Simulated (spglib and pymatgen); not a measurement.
Simulated powder pattern, Cu Kα, λ = 1.54184 Å (kinematic, ideal powder, no thermal factors, no anomalous dispersion; the 14 strongest lines at most, above 1 %, up to 2θ = 90°):

```tsv
2θ (°)	I/Imax (%)
29.66	21
30.61	20
33.89	54
34.81	77
34.89	60
35.02	63
36.07	15
36.37	38
40.73	16
43.15	100
50.05	16
55.38	14
55.76	14
63.73	19
```

Q: Pick the candidate that matches the pattern.
(A) Ho2Ge5Rh3, C2/c (No. 15), a = 11.3250 Å, b = 12.0468 Å, c = 5.8476 Å, α = γ = 90.00°, β = 118.43°
(B) Ho(BRh)4, P4₂/nmc, origin choice 1 (No. 137), a = b = 5.3344 Å, c = 7.4425 Å, α = β = γ = 90.00°
(C) HoRhO3, Pnma (No. 62), a = 5.7395 Å, b = 7.5504 Å, c = 5.2025 Å, α = β = γ = 90.00°
(D) TiGeRh, Ima2 (No. 46), a = 7.1378 Å, b = 11.3767 Å, c = 6.6220 Å, α = β = γ = 90.00°

A: A, Ho2Ge5Rh3, C2/c (No. 15), a = 11.3250 Å, b = 12.0468 Å, c = 5.8476 Å, α = γ = 90.00°, β = 118.43°

Other candidates: HoRhO3, DFT-relaxed, Materials Project mp-1212108; Ho(BRh)4, DFT-relaxed, Materials Project mp-1189784; TiGeRh, DFT-relaxed, Materials Project mp-1208205.

The structure is the DFT-relaxed one (GGA, GGA+U or r2SCAN) of Materials Project entry mp-17534. Analysis: spglib and pymatgen, 0.01 Å.
